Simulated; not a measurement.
Planning a run of the program on SnWO4 (Pnna). The input:

```yaml
crystal:
  lattice:
    - [5.627, 0.0, 0.0]
    - [0.0, 11.6486, 0.0]
    - [0.0, 0.0, 4.9973]
  atoms:
    - { symbol: Sn, position: [0.25, 0.0, 0.2196] }
    - { symbol: Sn, position: [0.25, 0.5, 0.2804] }
    - { symbol: Sn, position: [0.75, 0.0, 0.7804] }
    - { symbol: Sn, position: [0.75, 0.5, 0.7196] }
    - { symbol: W, position: [0.6677, 0.25, 0.25] }
    - { symbol: W, position: [0.8323, 0.75, 0.25] }
    - { symbol: W, position: [0.3323, 0.75, 0.75] }
    - { symbol: W, position: [0.1677, 0.25, 0.75] }
    - { symbol: O, position: [0.3765, 0.2987, 0.9988] }
    - { symbol: O, position: [0.1235, 0.7013, 0.9988] }
    - { symbol: O, position: [0.3765, 0.2013, 0.5012] }
    - { symbol: O, position: [0.1235, 0.7987, 0.5012] }
    - { symbol: O, position: [0.6235, 0.7013, 0.0012] }
    - { symbol: O, position: [0.8765, 0.2987, 0.0012] }
    - { symbol: O, position: [0.6235, 0.7987, 0.4988] }
    - { symbol: O, position: [0.8765, 0.2013, 0.4988] }
    - { symbol: O, position: [0.1019, 0.3961, 0.6037] }
    - { symbol: O, position: [0.3981, 0.6039, 0.6037] }
    - { symbol: O, position: [0.1019, 0.1039, 0.8963] }
    - { symbol: O, position: [0.3981, 0.8961, 0.8963] }
    - { symbol: O, position: [0.8981, 0.6039, 0.3963] }
    - { symbol: O, position: [0.6019, 0.3961, 0.3963] }
    - { symbol: O, position: [0.8981, 0.8961, 0.1037] }
    - { symbol: O, position: [0.6019, 0.1039, 0.1037] }
kpoints:
  mp_grid: { grid: [2, 2, 2] }
  band_path:
    path:
      - [0.0, 0.0, 0.0]
      - [0.5, 0.0, 0.0]
      - [0.5, 0.5, 0.0]
      - [0.0, 0.5, 0.0]
      - [0.0, 0.0, 0.5]
      - [0.5, 0.0, 0.5]
      - [0.5, 0.5, 0.5]
      - [0.0, 0.5, 0.5]
      - [0.0, 0.0, 0.25]
      - [0.0, 0.4, 0.0]
    npoints: 1
hamiltonian:
  xc: hf
scf:
  occupations: { method: fixed }
  n_extra_bands: 12
output:
  eigenvalues: true
```

```sh
dft run input.yaml --threads 24 --pin off --max-ram 82944MiB --backend cuda --events-out ev --progress --plain --runs-dir out --devices 1 --max-vram 78GiB
```

Q: How long will it take on 1 × NVIDIA GB200 (shared by 2 runs) with 24 threads of Arm Neoverse V2, shared host, and how much memory?

It took 17 s; on shared hardware allow 8.7 s to 35 s. Peak host memory was 2.0 GiB. The sizes that set the cost: 6429 plane waves a state, 8 irreducible k points and 29 SCF cycles.

Exact exchange couples every pair of k points and filled bands, so it costs far more than a semilocal run.

[Paths, hosts, dates, memory and timing lines, banners, echoed tables and standing remarks are left out of the program output.]

[Logs are printed without paths, hosts, clocks, repeated set-up lines and the standing remarks that a program may print on its own settings, such as how far it seeks lower states.]

[Runs of the session that timed out or met a known fault of the program may be left out.]

[Cells called generated may have been cut or substituted from an entry of the Crystallography Open Database or the Materials Project.]

[Hosts, paths, dates, database ids (printed as entryN), source tags and the programs' standing remarks are cut or masked in the printed files.]
